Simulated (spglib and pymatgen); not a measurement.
## Hf₃Ga₃Pd₂Pt structure problem

Space group P-6 (No. 174); a = 7.183 Å, b = 7.183 Å, c = 6.985 Å, α = 90.00°, β = 90.00°, γ = 120.00°

| atom | site | symmetry | x | y | z |
|---|---|---|---|---|---|
| Hf | 3j | m.. | 0.3089 | 0.2537 | 0.0000 |
| Hf | 3k | m.. | 0.3566 | 0.2778 | 0.5000 |
| Ga | 6l | 1 | 0.0677 | 0.4017 | 0.2501 |
| Pd | 1c | -6.. | 0.3333 | 0.6667 | 0.0000 |
| Pd | 1d | -6.. | 0.3333 | 0.6667 | 0.5000 |
| Pd | 2i | 3.. | 0.6667 | 0.3333 | 0.2151 |
| Pt | 2g | 3.. | 0.0000 | 0.0000 | 0.2847 |

Compute the powder pattern for Co Kα radiation (λ = 1.79026 Å).

Simulated powder pattern, Co Kα, λ = 1.79026 Å (kinematic, ideal powder, no thermal factors, no anomalous dispersion; the 30 strongest lines at most, above 1 %, up to 2θ = 90°):

```
2θ (°)  d (Å)  I/Imax (%)                    hkl
------  -----  ----------  ---------------------
16.55   6.221          16             (1 0 -1 0)
28.86   3.592          19             (1 1 -2 0)
29.70   3.493         2.3                 (0002)
33.45   3.111         8.1             (2 0 -2 0)
34.19   3.045         4.6             (1 0 -1 2)
36.72   2.842         3.3             (2 0 -2 1)
41.89   2.504         100             (1 1 -2 2)
44.75   2.351          34  (1 2 -3 0)+(2 1 -3 0)
45.33   2.323          78             (2 0 -2 2)
47.37   2.228          10  (1 2 -3 1)+(2 1 -3 1)
48.47   2.181         7.8             (1 0 -1 3)
51.15   2.074          47             (3 0 -3 0)
54.64   1.950          23  (2 1 -3 2)+(1 2 -3 2)
59.79   1.796         5.1             (2 2 -4 0)
61.67   1.746          16                 (0004)
62.50   1.725          16  (1 3 -4 0)+(3 1 -4 0)
65.51   1.654         2.7  (2 1 -3 3)+(1 2 -3 3)
68.18   1.597         5.5             (2 2 -4 2)
69.50   1.571         3.1             (1 1 -2 4)
70.71   1.547          15  (3 1 -4 2)+(1 3 -4 2)
72.01   1.523         3.1             (2 0 -2 4)
77.69   1.427         2.4  (3 2 -5 0)+(2 3 -5 0)
79.36   1.402          13  (1 2 -3 4)+(2 1 -3 4)
79.61   1.398         3.4  (3 2 -5 1)+(2 3 -5 1)
80.44   1.386         4.7  (1 3 -4 3)+(3 1 -4 3)
82.50   1.358         5.4  (1 4 -5 0)+(4 1 -5 0)
84.15   1.336          18             (3 0 -3 4)
85.30   1.321          29  (3 2 -5 2)+(2 3 -5 2)
87.60   1.293         4.4             (4 0 -4 3)
89.24   1.274         2.6             (2 0 -2 5)
```

Structure: Materials Project mp-1224422, relaxed with DFT. (spglib and pymatgen; tolerance 0.01 Å.)
